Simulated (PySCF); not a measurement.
Gas-phase reaction: 2 GaOH ⇌ Ga2O + H2O

Method: PySCF energies (xtb for GFN2) plus ideal-gas RRHO corrections (1 bar). † marks an energy on the PBE0/def2-TZVP geometry and frequencies; other levels use their own. MP2 freezes the core. 6-31G* has spherical d functions here. All species are closed-shell singlets. Ga: all electrons, no relativistic terms. GaOH: computed as isolated molecules; such fragments, hydroxides, amides, oligomers or adducts are transient or little studied in the gas. MP2 isn't extrapolated to the basis-set limit. Warning, point group unlike the PBE0 one: GaOH (GFN2-xTB).

```
level            ΔH°(298 K), kJ
---------------  --------------
GFN2-xTB             (withheld)
HF/6-31G*            (withheld)
HF/def2-TZVP†               -28
MP2/def2-TZVPP†             -40
PBE0/def2-TZVP              -27
LDA/def2-TZVP†       (withheld)
```

### Question
Some entries are withheld; supply them.

### Answer

- GFN2-xTB, ΔH°(298 K), kJ: 91
- HF/6-31G*, ΔH°(298 K), kJ: -31
- LDA/def2-TZVP†, ΔH°(298 K), kJ: -25
